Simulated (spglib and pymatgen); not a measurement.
```
Rb2LiRhCl6
1.0
    7.12509     0.00000     0.00000
   -3.56255     6.17051     0.00000
    0.00000     0.00000     6.07510
Rb Li Rh Cl
2 1 1 6
Cartesian
  0.00000   4.11367   1.54854
  3.56255   2.05684   4.52656
  0.00000   0.00000   0.00000
  0.00000   0.00000   3.03755
  5.45707   0.96303   1.65868
 -1.89453   5.20748   4.41642
  3.56255   4.24445   1.65868
  0.00000   1.92606   4.41642
  1.66802   0.96303   1.65868
  1.89453   5.20748   4.41642
```

Problem. Give the reciprocal lattice vectors (with 2π) and the volume of the Brillouin zone.

Solution. rows in 1/Å:
```
0.8818  0.5091  0.0000
0.0000  1.0183  0.0000
0.0000  0.0000  1.0343
```

Zone volume 0.9287 Å⁻³.

Problem. How many irreducible k-points remain of a Γ-centred 6×6×6 mesh, with time reversal?

Solution. 34 of 216.

Problem. Give a standard band path and its points in this reciprocal basis.

Solution. This is not unique; one that fits is the path of Hinuma et al. (seekpath, lattice type hP2): Γ–M, M–K, K–Γ, Γ–A, A–L, L–H, H–A, L–M, H–K.

```json
[
 {"point": "Γ", "k1": "0.0000", "k2": "0.0000", "k3": "0.0000"},
 {"point": "M", "k1": "0.5000", "k2": "0.0000", "k3": "0.0000"},
 {"point": "K", "k1": "0.3333", "k2": "0.3333", "k3": "0.0000"},
 {"point": "A", "k1": "0.0000", "k2": "0.0000", "k3": "0.5000"},
 {"point": "L", "k1": "0.5000", "k2": "0.0000", "k3": "0.5000"},
 {"point": "H", "k1": "0.3333", "k2": "0.3333", "k3": "0.5000"}
]
```

Structure: Materials Project mp-1206187, relaxed with DFT. Analysis: spglib and pymatgen, 0.01 Å.
